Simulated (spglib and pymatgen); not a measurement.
```cif
data_Ga6LaPd
_chemical_formula_sum 'La1 Ga6 Pd1'
_space_group_name_H-M_alt 'P4/mmm'
_space_group_IT_number 123
_space_group_name_Hall '-P 4 2'
_cell_length_a 4.37590
_cell_length_b 4.37590
_cell_length_c 7.92675
_cell_angle_alpha 90.000
_cell_angle_beta 90.000
_cell_angle_gamma 90.000
loop_
_atom_site_label
_atom_site_type_symbol
_atom_site_symmetry_multiplicity
_atom_site_Wyckoff_symbol
_atom_site_fract_x
_atom_site_fract_y
_atom_site_fract_z
_atom_site_occupancy
La1 La 1 a 0.00000 0.00000 0.00000 1
Ga1 Ga 4 i 0.00000 0.50000 0.32947 1
Ga2 Ga 2 h 0.50000 0.50000 0.15230 1
Pd1 Pd 1 b 0.00000 0.00000 0.50000 1
```

**Question.** Compute the powder pattern for Mo Kα radiation (λ = 0.71073 Å).

**Answer.** Simulated powder pattern, Mo Kα, λ = 0.71073 Å (kinematic, ideal powder, no thermal factors, no anomalous dispersion; the 30 strongest lines at most, above 1 %, up to 2θ = 45°):

```
2θ (°)  I/Imax (%)    hkl
------  ----------  -----
9.32            11  (100)
10.65          7.0  (101)
13.90           80  (102)
14.16           54  (111)
16.76           71  (112)
18.08           13  (103)
18.69          100  (200)
20.37           57  (113)
22.71           31  (104)
23.37           39  (212)
24.35          6.4  (203)
24.59           12  (114)
26.12          9.2  (213)
26.56           36  (220)
29.57           28  (214)
30.09          8.9  (302)
30.22           13  (311)
31.21           10  (006)
31.57           22  (312)
33.70           23  (313)
35.22          7.9  (304)
35.66           10  (322)
36.51          7.1  (314)
36.63           23  (206)
37.91           11  (400)
40.16           10  (324)
40.56          6.7  (412)
41.43           15  (226)
42.59           14  (420)
44.65          6.9  (414)
```

Coordinates from mp-30919 of the Materials Project (computed, not measured). (spglib and pymatgen; tolerance 0.01 Å.)
